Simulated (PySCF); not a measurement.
Gas-phase reaction: Zn(OH)2 ⇌ ZnH2 + 2 O

Computed with PySCF and rigid-rotor harmonic-oscillator thermochemistry at 1 bar. † marks an energy on the PBE0/def2-TZVP geometry and frequencies; other levels use their own. MP2 freezes the core. Open shells (unrestricted): O (multiplicity 3); the rest are closed-shell singlets. Spin-orbit splitting is ignored; it lowers the true energy and changes the entropy of O. B3LYP is the form with VWN-RPA correlation. Zn: all electrons, no relativistic terms. Zn(OH)2, ZnH2: computed as isolated molecules; such fragments, hydroxides, amides, oligomers or adducts are transient or little studied in the gas. MP2 isn't extrapolated to the basis-set limit.

```tsv
level	ΔH°(298 K), kJ
B3LYP/def2-TZVP†	991
HF/def2-TZVP†	564
MP2/def2-SVP†	(withheld)
MP2/def2-TZVPP†	1076
PBE/def2-SVP	(withheld)
PBE0/def2-SVP†	978
r2SCAN/def2-TZVP†	(withheld)
LDA/def2-TZVP†	1262
ωB97X-V/def2-TZVP†	(withheld)
```

### Question
Fill in the missing entries.

### Answer

- MP2/def2-SVP†, ΔH°(298 K), kJ: 981
- PBE/def2-SVP, ΔH°(298 K), kJ: 1053
- r2SCAN/def2-TZVP†, ΔH°(298 K), kJ: 1019
- ωB97X-V/def2-TZVP†, ΔH°(298 K), kJ: 1011
